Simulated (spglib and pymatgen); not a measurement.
Total pair distribution g(r) of the ideal crystal, all pairs weighted alike, broadened by a Gaussian of σ = 0.08 Å:

```
r (Å) | g(r)
      2.6 |  0.00
      2.7 | # 0.17
      2.8 | ######### 1.39
      2.9 | ################ 2.50
      3.0 | ########## 1.62
      3.1 | ############## 2.14
      3.2 | ######## 1.26
      3.3 | # 0.16
      3.4 |  0.00
      3.5 |  0.00
      3.6 |  0.00
      3.7 |  0.00
      3.8 |  0.00
      3.9 | # 0.17
      4.0 | ######### 1.45
      4.1 | ##################### 3.22
      4.2 | ############################## 4.70
      4.3 | ############################## 4.64
      4.4 | ################## 2.90
      4.5 | ######## 1.21
      4.6 | # 0.14
      4.7 |  0.00
      4.8 |  0.00
      4.9 |  0.00
      5.0 |  0.08
      5.1 | ###### 0.86
      5.2 | ############# 2.03
      5.3 | ###### 1.01
      5.4 | # 0.10
      5.5 |  0.00
      5.6 |  0.03
      5.7 | # 0.19
      5.8 | ## 0.37
      5.9 | ###### 0.94
      6.0 | ############## 2.27
```

Which structure gives this pair distribution?
A. Cs2NaBiI6, Fm-3m (No. 225), a = b = c = 12.5148 Å, α = β = γ = 90.00°
B. Cs2NaScI6, Fm-3m (No. 225), a = b = c = 12.0261 Å, α = β = γ = 90.00°
C. Cs2NaSbI6, Fm-3m (No. 225), a = b = c = 12.4041 Å, α = β = γ = 90.00°
D. Cs2KScI6, Fm-3m (No. 225), a = b = c = 12.5876 Å, α = β = γ = 90.00°

B, Cs2NaScI6, Fm-3m (No. 225), a = b = c = 12.0261 Å, α = β = γ = 90.00°

Other candidates: Cs2KScI6, DFT-relaxed, Materials Project mp-1112710; Cs2NaBiI6, DFT-relaxed, Materials Project mp-1112659; Cs2NaSbI6, DFT-relaxed, Materials Project mp-1112140.

Coordinates from mp-1112141 of the Materials Project (computed, not measured). Analysis: spglib and pymatgen, 0.01 Å.
